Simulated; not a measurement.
Gas-phase reaction in SMILES: [SiH3]CC=C(Cl)Cl [3,3-dichloroprop-2-enylsilane] + 6 [H][H] (H2) -> 3 C (CH4) + 2 Cl (HCl) + [SiH4] (SiH4)
Geometries: B3LYP-D3(BJ)/def2-TZVP minima from the program, one conformer each, not searched for the lowest.

Property: energy of full hydrogenation (electronic energy difference), in kcal/mol. Correlated levels leave the core frozen unless marked. Spin-orbit coupling is left out. Non-relativistic. CBS(X,Y): correlation extrapolated as X^-3; Hartree-Fock from the larger set.

Level to compare with: CCSD(T)/CBS(cc-pV(T+d)Z,cc-pV(Q+d)Z), -116.0 kcal/mol. It is a level with limits of its own, and the differences hold the functionals' basis error too.

### Question
Rank these functionals by how close they come to CCSD(T)/CBS(cc-pV(T+d)Z,cc-pV(Q+d)Z), closest first: LC-wPBE/def2-TZVPD; wB97X-V/def2-TZVPD; r2SCANh/def2-TZVPD; HSE06/def2-TZVPD.

### Answer
r2SCANh/def2-TZVPD (hybrid meta-GGA, -117.0 kcal/mol, difference -1.0), wB97X-V/def2-TZVPD (range-separated hybrid with VV10, -118.5 kcal/mol, difference -2.5), HSE06/def2-TZVPD (screened hybrid, -122.0 kcal/mol, difference -6.0), LC-wPBE/def2-TZVPD (range-separated hybrid, -126.3 kcal/mol, difference -10.3)
